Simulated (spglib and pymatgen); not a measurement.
A powder of Li3Cd is cubic.

Simulated powder pattern, Cu Kα, λ = 1.54184 Å (kinematic, ideal powder, no thermal factors, no anomalous dispersion; the 18 strongest lines at most, above 1 %, up to 2θ = 90°):

```tsv
2θ (°)	I/Imax (%)
23.30	100
26.97	52
38.51	57
45.50	49
47.64	14
55.60	9.4
61.09	20
62.85	18
69.66	18
74.57	14
82.53	5.7
87.22	15
88.78	8.8
```

Question: Index the lines and give the lattice centring and cell parameters.

Answer: With 1/d² = (h² + k² + l²)/a², the values of sin²θ stand in the ratios 3 : 4 : 8 : 11 : 12 : 16 : 19 : 20 : 24 : 27 : 32 : 35 : 36. Centring F, a = b = c = 6.612 Å, α = β = γ = 90.00°. Lines: 23.30° (111), 26.97° (200), 38.51° (220), 45.50° (311), 47.64° (222), 55.60° (400), 61.09° (331), 62.85° (420), 69.66° (422), 74.57° (511)+(333), 82.53° (440), 87.22° (531), 88.78° (442)+(600). The structure behind the pattern has space group Fm-3m (No. 225); the lines alone need not fix it.

Structure: Materials Project mp-867343, relaxed with DFT. Analysis: spglib and pymatgen, 0.01 Å.
